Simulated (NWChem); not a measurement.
```json
[
 {"": "A", "SMILES": "O=C[SiH2]CF", "formula": "C2H5FOSi", "geometry optimised at": "B3LYP/6-31G* (spherical d)"},
 {"": "B", "SMILES": "C(CCO)#N", "formula": "C3H5NO", "geometry optimised at": "B3LYP/6-31G* (spherical d)"},
 {"": "C", "SMILES": "O=C[C@H](F)[SiH3]", "formula": "C2H5FOSi", "geometry optimised at": "B3LYP/6-31G* (spherical d)"},
 {"": "D", "SMILES": "CB(O)C=O", "formula": "C2H5BO2", "geometry optimised at": "PBE0/def2-SVP"}
]
```

Problem. Rank by dipole moment, lowest first, as NWChem gives it at LDA (Slater exchange, VWN5)/def2-TZVP. Flexible species stand in one conformer each, which need not be the lowest.

Solution. C (1.38 D), D (1.74 D), A (2.53 D), B (3.63 D)
